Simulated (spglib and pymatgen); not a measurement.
**Tm(SiRh)₂ in I4/mmm**

```cif
data_Rh4Si4Tm2
_chemical_formula_sum 'Tm2 Si4 Rh4'
_space_group_name_H-M_alt 'I4/mmm'
_space_group_IT_number 139
_space_group_name_Hall '-I 4 2'
_cell_length_a 4.01791
_cell_length_b 4.01791
_cell_length_c 9.87907
_cell_angle_alpha 90.000
_cell_angle_beta 90.000
_cell_angle_gamma 90.000
loop_
_atom_site_label
_atom_site_type_symbol
_atom_site_symmetry_multiplicity
_atom_site_Wyckoff_symbol
_atom_site_fract_x
_atom_site_fract_y
_atom_site_fract_z
_atom_site_occupancy
Tm1 Tm 2 a 0.00000 0.00000 0.00000 1
Si1 Si 4 e 0.00000 0.00000 0.37902 1
Rh1 Rh 4 d 0.00000 0.50000 0.25000 1
```

What layers does a cut along (001) meet, and what is the surface unit cell?

Surface mesh 4.018 Å × 4.018 Å, angle 90.0°, area 16.14 Å². The stacking repeats (up to a lateral shift) every 4.940 Å. Layers (atoms within 0.1 Å grouped), per mesh:

| layer | height (Å) | atoms | gap to next (Å) |
|---|---|---|---|
| 1 | 0.00 | Rh2 | 1.27 |
| 2 | 1.27 | Si | 1.20 |
| 3 | 2.47 | Tm | 1.20 |
| 4 | 3.66 | Si | 1.27 |

Coordinates from mp-8528 of the Materials Project (computed, not measured). Analysis: spglib and pymatgen, 0.01 Å.
